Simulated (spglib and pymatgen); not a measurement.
La3YbBeS7 in P6₃

Space group P6₃ (No. 173); a = 10.3458 Å, b = 10.3458 Å, c = 5.9633 Å, α = 90.00°, β = 90.00°, γ = 120.00°

```tsv
atom	site	symmetry	x	y	z
La	6c	1	0.3863	0.2517	0.2499
Yb	2a	3..	0.0000	0.0000	0.0175
Be	2b	3..	0.3333	0.6667	0.1581
S	6c	1	0.0847	0.2501	0.2672
S	6c	1	0.1166	0.5957	0.0297
S	2b	3..	0.6667	0.3333	0.0161
```

Expand the sites to the full conventional cell.

24 atoms, in fractional coordinates:

```tsv
atom	x	y	z
La	0.1346	0.3863	0.7500
La	0.2517	0.8654	0.7500
La	0.3863	0.2517	0.2500
La	0.6137	0.7483	0.7500
La	0.7483	0.1346	0.2500
La	0.8654	0.6137	0.2500
Yb	0.0000	0.0000	0.0175
Yb	0.0000	0.0000	0.5175
Be	0.3333	0.6667	0.1581
Be	0.6667	0.3333	0.6581
S	0.0847	0.2501	0.2672
S	0.1654	0.9153	0.2672
S	0.2501	0.1654	0.7672
S	0.7499	0.8346	0.2672
S	0.8346	0.0847	0.7672
S	0.9153	0.7499	0.7672
S	0.1166	0.5957	0.0297
S	0.4043	0.5209	0.0297
S	0.4791	0.8834	0.0297
S	0.5209	0.1166	0.5297
S	0.5957	0.4791	0.5297
S	0.8834	0.4043	0.5297
S	0.3333	0.6667	0.5161
S	0.6667	0.3333	0.0161
```

Coordinates from mp-1191109 of the Materials Project (computed, not measured). Worked out with spglib and pymatgen to 0.01 Å.
